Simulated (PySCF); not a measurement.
Gas-phase reaction: 2 MgH + Br2 → 2 MgBr + 2 H

Computed with PySCF (xtb for GFN2) and rigid-rotor harmonic-oscillator thermochemistry at 1 bar. Table values come from the NASA 1993 polynomials. After a fit of one offset per element over all species, the range-separated, M06-2X, PBE0/def2-QZVP and CCSD(T)/def2-TZVPP enthalpies, where run, lie to one side of the table for MgH (+41 kJ/mol): a fault of the table's entry, another state or a shared error of the levels is possible; this was not checked at source. † marks an energy on the PBE0/def2-TZVP geometry and frequencies; other levels use their own. MP2 and CCSD(T) freeze the core. 6-31G* has spherical d functions here. Open shells (unrestricted): MgH (multiplicity 2), MgBr (multiplicity 2), H (multiplicity 2); the rest are closed-shell singlets. GFN2 has no spin-polarisation term. For Mg the outer core is correlated in a valence basis, which is rough. Br: all electrons, no relativistic terms. For this reaction the table lies outside the span of B3LYP, CCSD(T), M06-2X, MP2, PBE0, r2SCAN, ωB97M-V, ωB97X-V in their largest bases here; which side is off was not settled. MP2 isn't extrapolated to the basis-set limit; its ΔH°(298 K) is -157.0 kJ in def2-SVP and -123.7 kJ in def2-TZVPP. CCSD(T) isn't extrapolated to the basis-set limit; its ΔH°(298 K) is -103.9 kJ in def2-SVP and -74.7 kJ in def2-TZVPP. The harmonic model lacks anharmonicity and excited electronic states, which grow with temperature; levels with a mode under 35 cm⁻¹ are left out. The table's entry may be an old estimate for MgH, MgBr (not checked at source).

ΔH° and ΔS° at 298 K: table -4 kJ, 87 J/K; CCSD(T)/def2-TZVPP† -75 kJ, 88 J/K; GFN2-xTB 127 kJ, 87 J/K; HF/6-31G* -222 kJ, 88 J/K; MP2/def2-SVP† -157 kJ, 88 J/K.

Problem. With the heat capacities included, give log10 K at 600, 800, 1000, 1600, 2500 K for each.

Solution. 
```csv
T (K),table,CCSD(T)/def2-TZVPP†,GFN2-xTB,HF/6-31G*,MP2/def2-SVP†
600,5.1,11.3,-6.4,24.1,18.5
800,5.1,9.8,-3.5,19.4,15.2
1000,5.2,8.9,-1.8,16.6,13.2
1600,5.3,7.7,0.9,12.5,10.4
2500,5.4,7.0,2.5,10.1,8.7
```
Ten kJ in ΔG° is worth 0.87 decades in K at 600 K and 0.21 at 2500 K. Holding ΔH° and ΔS° at their 298 K values would give 4.6 (table), 6.2 (CCSD(T)/def2-TZVPP†), 1.9 (GFN2-xTB) at 2500 K.
